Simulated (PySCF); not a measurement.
Gas-phase reaction: Si₃O₃ + 2 (H₂SiO)₃ = 3 SiO(OH)₂ + 6 SiH

Energies from PySCF, thermal terms from the rigid-rotor harmonic-oscillator model, ideal gas at 1 bar. † marks an energy on the PBE0/def2-TZVP geometry and frequencies; other levels use their own. MP2 freezes the core. 6-31G* has spherical d functions here. Open shells (unrestricted): SiH (multiplicity 2); the rest are closed-shell singlets. Spin-orbit splitting is ignored; it lowers the true energy and changes the entropy of SiH. B3LYP is the form with VWN-RPA correlation. Si₃O₃, (H₂SiO)₃, SiO(OH)₂: computed as isolated molecules; such fragments, hydroxides, amides, oligomers or adducts are transient or little studied in the gas. MP2 isn't extrapolated to the basis-set limit.

```tsv
level	ΔH°(298 K), kJ
B3LYP/def2-TZVP†	2833
HF/6-31G*	?
MP2/def2-SVP†	?
PBE/def2-SVP	2794
LDA/def2-TZVP†	3140
ωB97X-V/def2-TZVP†	?
```

Q: Some entries are withheld; supply them.

A: 
- HF/6-31G*, ΔH°(298 K), kJ: 2715
- MP2/def2-SVP†, ΔH°(298 K), kJ: 2872
- ωB97X-V/def2-TZVP†, ΔH°(298 K), kJ: 3037
